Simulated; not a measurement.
C$_{2}$H$_{6}$In, doublet, geometry from GFN2-xTB (such geometries of metal compounds can be far from the true shape) (the spin is typed, not shown lowest) (core potentials on In). Base run: B3LYP/def2-SV(P).

Here is a job for the program.
Input for the program:
```yaml
crystal:
  periodic: [false, false, false]
  atoms:
    - {symbol: In, position_ang: [0.22209102, 0.00252529, 0.26012453]}
    - {symbol: C, position_ang: [0.99515327, 0.27581596, -1.99153319]}
    - {symbol: H, position_ang: [1.69127446, -0.51623116, -2.25950421]}
    - {symbol: H, position_ang: [1.47249947, 1.24515471, -2.11914099]}
    - {symbol: H, position_ang: [0.10558994, 0.21511946, -2.61559874]}
    - {symbol: C, position_ang: [-2.11912037, -0.28868504, 0.67609886]}
    - {symbol: H, position_ang: [-2.43430131, -1.17463738, 0.12790984]}
    - {symbol: H, position_ang: [-2.62698284, 0.58874743, 0.27981532]}
    - {symbol: H, position_ang: [-2.34673709, -0.40467801, 1.73302269]}
basis:
  gaussian:
    orbitals: def2-SV_P_.json
hamiltonian:
  xc: b3lyp
magnetization: {spin_polarized: true, initial_magnetization: 1}
```
The basis file holds def2-SV(P) in the JSON format of the Basis Set Exchange.

Variants of this job, named by their change:

| change | ΔE vs base (eV) | <S^2> |
|---|---|---|
| base | 0.00 | 0.756 |
| charge = 1; multiplicity = 3 | 8.22 | 2.014 |
| charge = 2; multiplicity = 2 | 21.40 | 0.777 |
| reference = restricted open-shell | 0.03 | 0.750 |
| charge = 0; multiplicity = 4 | 3.32 | 3.762 |
| charge = 1; multiplicity = 3; reference = restricted open-shell | 8.30 | 2.000 |
| charge = 1; multiplicity = 1 | 6.92 | 0.000 |
| charge = -1; multiplicity = 1 | -0.67 | 0.000 |
| charge = 0; multiplicity = 6 | 10.39 | 8.756 |

All states are at the same geometry, so the differences are vertical. Another spin state of an ion may lie lower. Anions depend strongly on diffuse functions, and one that lies above the neutral species isn't bound at this level. A row whose <S^2> is well above S(S+1) is a mixture of spin states.
